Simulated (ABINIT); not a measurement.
A self-consistent single point of AlN (F-43m, 2 atoms in the cell) with ABINIT.

Computed with PBEsol, PAW (JTH v2.0 PBE PAW, files made for PBE) (plane waves; ABINIT).

```
AlN
1.0
    0.00000     2.19000     2.19000
    2.19000     0.00000     2.19000
    2.19000     2.19000     0.00000
Al N
1 1
Cartesian
  0.00000   0.00000   0.00000
  1.09500   1.09500   1.09500
```

Reference input (self-consistent single point, DFT, PBE, plane waves, PAW (JTH v2.0 PBE PAW)): pseudos = [Al.GGA_PBE-JTH.xml, N.GGA_PBE-JTH.xml]; ecut = 707 eV; pawecutdg = 1415 eV; pawxcdev = 0; occopt = 3; tsmear = 0.01 eV; ngkpt = 10 10 10; nshiftk = 1; shiftk = 0 0 0; potentials = JTH v2.0 PBE PAW; nband = 9; kptopt = 1. This run's input differs from it in these lines:

```diff
@@ -18,2 +18,3 @@
 pawxcdev 0
+ixc -116133
 occopt 3
```

Log, with long lists cut:

```
--- !BeginCycle
solver: {iscf: 17, nstep: 50, nline: 4, wfoptalg: 10, }
tolerances: {tolvrs: 1.00E-12, }
...

     iter   Etot(hartree)      deltaE(h)  residm     nres2
 ETOT  1  -12.256298341312    -1.226E+01 1.432E-01 3.784E+01
 ETOT  2  -12.207694678570     4.860E-02 3.669E-03 9.197E+00
 ETOT  3  -12.199840196751     7.854E-03 5.565E-04 8.324E-01
 ETOT  4  -12.199716953446     1.232E-04 3.440E-04 3.177E-02
 ETOT  5  -12.199698454532     1.850E-05 6.446E-05 2.317E-03
   [... 4 lines left out ...]
 ETOT 10  -12.199700571516     9.862E-12 2.874E-05 5.625E-09
 ETOT 11  -12.199700571511     4.800E-12 7.496E-06 5.632E-11
 ETOT 12  -12.199700571511     1.847E-13 1.155E-05 1.761E-11
 ETOT 13  -12.199700571511     3.553E-15 4.858E-06 2.873E-14
 At SCF step   13       nres2   =  2.87E-14 < tolvrs=  1.00E-12 =>converged.

 Cartesian components of stress tensor (hartree/bohr^3)
  sigma(1 1)= -2.52417140E-05  sigma(3 2)=  0.00000000E+00
  sigma(2 2)= -2.52417140E-05  sigma(3 1)=  0.00000000E+00
  sigma(3 3)= -2.52417140E-05  sigma(2 1)=  0.00000000E+00

 ----iterations are completed or convergence reached----

 reduced coordinates (array xred) for    2 atoms
       0.000000000000      0.000000000000      0.000000000000
       0.250000000000      0.250000000000      0.250000000000
 cartesian forces (eV/Angstrom) at end:
    1      0.00000000000000     0.00000000000000    -0.00000000000000
    2     -0.00000000000000    -0.00000000000000     0.00000000000000
 frms,max,avg= 5.0050843E-29 7.8414601E-29   0.000E+00  0.000E+00  0.000E+00 e/A
   [... lines left out ...]
 Fermi (or HOMO) energy (hartree) =   0.31136   Average Vxc (hartree)=  -0.39804
 Fermi (or HOMO) energy (eV) =   8.47259   Average Vxc (eV)= -10.83113
   [... lines left out ...]
'-kT*entropy'       :  1.25439292353277E-16
total_energy        : -1.21997005701383E+01
total_energy_eV     : -3.31970735191093E+02
...

-Cartesian components of stress tensor (GPa)         [Pressure=  7.4264E-01 GPa]
- sigma(1 1)= -7.42636739E-01  sigma(3 2)=  0.00000000E+00
- sigma(2 2)= -7.42636739E-01  sigma(3 1)=  0.00000000E+00
- sigma(3 3)= -7.42636739E-01  sigma(2 1)=  0.00000000E+00

 Calculation completed.
```

The run converged in 13 iterations. Against the reference run the pressure goes from 3.57 to 0.74 GPa and the gap on the mesh goes from 3.296 to 3.159 eV.

The starting cell has typed, rounded lattice constants, without a prior relaxation at this level. The potentials were made for another functional than the one used.
